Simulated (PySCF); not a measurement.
Gas-phase reaction: SiHF + 2 Si(OH)₄ ⇌ 2 SiH₃ + 5 O + SiF(OH)₃

Method: PySCF energies plus ideal-gas RRHO corrections (1 bar). † marks an energy on the PBE0/def2-TZVP geometry and frequencies; other levels use their own. MP2 freezes the core. 6-31G* has spherical d functions here. Open shells (unrestricted): SiH₃ (multiplicity 2), O (multiplicity 3); the rest are closed-shell singlets. Spin-orbit splitting is ignored; it lowers the true energy and changes the entropy of O. B3LYP is the form with VWN-RPA correlation. SiHF, SiF(OH)₃: computed as isolated molecules; such fragments, hydroxides, amides, oligomers or adducts are transient or little studied in the gas. MP2 isn't extrapolated to the basis-set limit.

```tsv
level	ΔH°(298 K), kJ
B3LYP/def2-TZVP†	2933
HF/6-31G*	?
HF/def2-TZVP†	1854
MP2/def2-SVP†	2856
ωB97X-V/def2-TZVP†	?
```

Problem. Some entries are withheld; supply them.

Solution. 
- HF/6-31G*, ΔH°(298 K), kJ: 1690
- ωB97X-V/def2-TZVP†, ΔH°(298 K), kJ: 2996
